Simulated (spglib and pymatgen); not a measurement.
# YbGa5Co in P4/mmm

```cif
data_CoGa5Yb
_chemical_formula_sum 'Yb1 Ga5 Co1'
_space_group_name_H-M_alt 'P4/mmm'
_space_group_IT_number 123
_space_group_name_Hall '-P 4 2'
_cell_length_a 4.22154
_cell_length_b 4.22154
_cell_length_c 6.78233
_cell_angle_alpha 90.000
_cell_angle_beta 90.000
_cell_angle_gamma 90.000
loop_
_atom_site_label
_atom_site_type_symbol
_atom_site_symmetry_multiplicity
_atom_site_Wyckoff_symbol
_atom_site_fract_x
_atom_site_fract_y
_atom_site_fract_z
_atom_site_occupancy
Yb1 Yb 1 a 0.00000 0.00000 0.00000 1
Ga1 Ga 1 c 0.50000 0.50000 0.00000 1
Ga2 Ga 4 i 0.00000 0.50000 0.30700 1
Co1 Co 1 b 0.00000 0.00000 0.50000 1
```

What layers does a cut along (001) meet, and what is the surface unit cell?

Surface mesh 4.222 Å × 4.222 Å, angle 90.0°, area 17.82 Å². The stacking repeats (up to a lateral shift) every 6.782 Å. Layers (atoms within 0.1 Å grouped), per mesh:

```csv
layer,height (Å),atoms,gap to next (Å)
1,0.00,Ga Yb,2.08
2,2.08,Ga2,1.31
3,3.39,Co,1.31
4,4.70,Ga2,2.08
```

The structure is the DFT-relaxed one (GGA, GGA+U or r2SCAN) of Materials Project entry mp-20627. Worked out with spglib and pymatgen to 0.01 Å.
